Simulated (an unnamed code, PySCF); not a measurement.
Gas-phase reaction (SMILES): O[Si](O)(Br)Br + O (H2O) → O[Si](O)(O)Br [bromo(trihydroxy)silane] + Br (HBr); water cleaves one Si-Br bond, a model of a ligand-exchange step.

Each molecule is optimised on its own at B3LYP-D3(BJ)/def2-TZVP (unnamed code), one conformer each, not searched for the lowest. Cores are frozen in the correlated levels unless marked. No spin-orbit coupling. The frozen core is the preceding noble-gas configuration, with the filled d and f shells of earlier blocks. Non-relativistic. CBS marks a two-point X^-3 extrapolation of the correlation energy; Hartree-Fock from the larger set. The bracket is a focal-point correction in the basis named. Thermal terms are rigid-rotor harmonic-oscillator values from B3LYP-D3(BJ) frequencies (unnamed code or PySCF) at 298.15 K and 1 atm. 1 Eh = 627.5095 kcal/mol.

| species | E, RI-MP2/CBS(def2-TZVPPD,def2-QZVPPD)+[CCSD(T)-MP2]/def2-TZVPPD (unnamed code) (Eh) | E, wB97X-V/def2-TZVPD (unnamed code) (Eh) | H - E (Eh) | G - E (Eh) |
|---|---|---|---|---|
| O[Si](O)(Br)Br | -5586.19984 | -5589.17905 | 0.03940 | -0.00313 |
| O (H2O) | -76.37797 | -76.43464 | 0.02495 | 0.00353 |
| O[Si](O)(O)Br | -3089.30399 | -3091.10112 | 0.05249 | 0.01282 |
| Br (HBr) | -2573.28273 | -2574.52162 | 0.00927 | -0.01328 |

Q: Work out ΔE and ΔH, ΔG, ΔS and the equilibrium constant at 298.15 K at the first level, then ΔH at the second.

A: 
1. ΔE = [(-3089.30399) + (-2573.28273)] - [(-5586.19984) + (-76.37797)] = -0.00891 Eh = -5.6 kcal/mol at RI-MP2/CBS(def2-TZVPPD,def2-QZVPPD)+[CCSD(T)-MP2]/def2-TZVPPD.
2. The terms H - E add up to -0.00259 Eh, so ΔH = (-0.00891 + (-0.00259))×627.5095 = -7.2 kcal/mol.
3. The terms G - E add up to -0.00086 Eh, so ΔG = -6.1 kcal/mol, and ΔS = (-0.00259 - (-0.00086))×627509.5/298.15 = -3.6 cal/(mol K).
4. log10 K = -ΔG/(RT ln 10) = 4.5, with RT ln 10 = 1.3642 kcal/mol.
5. At wB97X-V/def2-TZVPD the same steps give ΔE = -5.7 and ΔH = -7.3 kcal/mol, a shift of -0.1 from the first level.
6. These values are not checked against measurement here, since the tables used lack a sound gas-phase enthalpy of formation for at least one species.
